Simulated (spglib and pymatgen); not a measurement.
**SrMgPt in Pnma**

Space group Pnma (No. 62); a = 7.573 Å, b = 4.443 Å, c = 8.580 Å, α = β = γ = 90.00°

| atom | site | symmetry | x | y | z |
|---|---|---|---|---|---|
| Sr | 4c | .m. | 0.0272 | 0.2500 | 0.8219 |
| Mg | 4c | .m. | 0.1366 | 0.2500 | 0.4362 |
| Pt | 4c | .m. | 0.2814 | 0.2500 | 0.1173 |

Task: What layers does a cut along (011) meet, and what is the surface unit cell?

Result: Surface mesh 7.573 Å × 9.663 Å, angle 90.0°, area 73.17 Å². The stacking repeats (up to a lateral shift) every 3.946 Å. Layers (atoms within 0.1 Å grouped), per mesh:

| layer | height (Å) | atoms | gap to next (Å) |
|---|---|---|---|
| 1 | 0.00 | Pt2 | 0.21 |
| 2 | 0.21 | Mg2 | 0.95 |
| 3 | 1.17 | Sr2 | 0.57 |
| 4 | 1.73 | Sr2 | 0.95 |
| 5 | 2.69 | Mg2 | 0.21 |
| 6 | 2.90 | Pt2 | 1.05 |

Coordinates from mp-1103033 of the Materials Project (computed, not measured). By spglib and pymatgen, symprec 0.01 Å.
